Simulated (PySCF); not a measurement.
Gas-phase reaction: 4 C₂H₅ ⇌ 5 CH₄ + 3 C

Method: PySCF energies (xtb for GFN2) plus ideal-gas RRHO corrections (1 bar). Table values come from the NASA 1993 polynomials. S°(298 K) at PBE0/def2-TZVP differs from the NASA 1993 table for C₂H₅ (+9 J/mol/K); whether the harmonic model or the table's entry is off was not settled. † marks an energy on the PBE0/def2-TZVP geometry and frequencies; other levels use their own. MP2 freezes the core. Open shells (unrestricted): C₂H₅ (multiplicity 2), C (multiplicity 3, electronic degeneracy 9); the rest are closed-shell singlets. GFN2 has no spin-polarisation term. Spin-orbit splitting is ignored; it lowers the true energy and changes the entropy of C. B3LYP is the form with VWN-RPA correlation. MP2 isn't extrapolated to the basis-set limit; its ΔH°(298 K) is 1302.1 kJ in def2-SVP and 1300.5 kJ in def2-TZVPP. The harmonic model lacks anharmonicity and excited electronic states, which grow with temperature; levels with a mode under 35 cm⁻¹ are left out. Internal rotation in C₂H₅ is treated as a harmonic vibration of one conformer, which makes the entropy rough. The table's entry may be an old estimate for C₂H₅ (not checked at source).

```json
[
 {"level": "table", "ΔH°(298 K), kJ": "1302.4", "minus table": "-", "ΔG°(1000 K), kJ": "876.7"},
 {"level": "B3LYP/def2-TZVP†", "ΔH°(298 K), kJ": "1304.3", "minus table": "1.9", "ΔG°(1000 K), kJ": "926.1"},
 {"level": "BLYP/def2-TZVP†", "ΔH°(298 K), kJ": "1295.3", "minus table": "-7.1", "ΔG°(1000 K), kJ": "917.1"},
 {"level": "GFN2-xTB", "ΔH°(298 K), kJ": "1792.8", "minus table": "490.4", "ΔG°(1000 K), kJ": "1430.3"},
 {"level": "HF/def2-TZVP†", "ΔH°(298 K), kJ": "954.3", "minus table": "-348.1", "ΔG°(1000 K), kJ": "576.1"},
 {"level": "M06-2X/def2-TZVP†", "ΔH°(298 K), kJ": "1318.1", "minus table": "15.7", "ΔG°(1000 K), kJ": "939.9"},
 {"level": "MP2/def2-SVP†", "ΔH°(298 K), kJ": "1302.1", "minus table": "-0.3", "ΔG°(1000 K), kJ": "923.9"},
 {"level": "PBE/def2-SVP", "ΔH°(298 K), kJ": "1488.0", "minus table": "185.6", "ΔG°(1000 K), kJ": "1110.0"},
 {"level": "PBE/def2-TZVP†", "ΔH°(298 K), kJ": "1436.4", "minus table": "134.0", "ΔG°(1000 K), kJ": "1058.2"},
 {"level": "PBE0/def2-TZVP", "ΔH°(298 K), kJ": "1406.3", "minus table": "103.9", "ΔG°(1000 K), kJ": "1028.2"},
 {"level": "ωB97M-V/def2-TZVP†", "ΔH°(298 K), kJ": "1311.1", "minus table": "8.7", "ΔG°(1000 K), kJ": "932.9"}
]
```
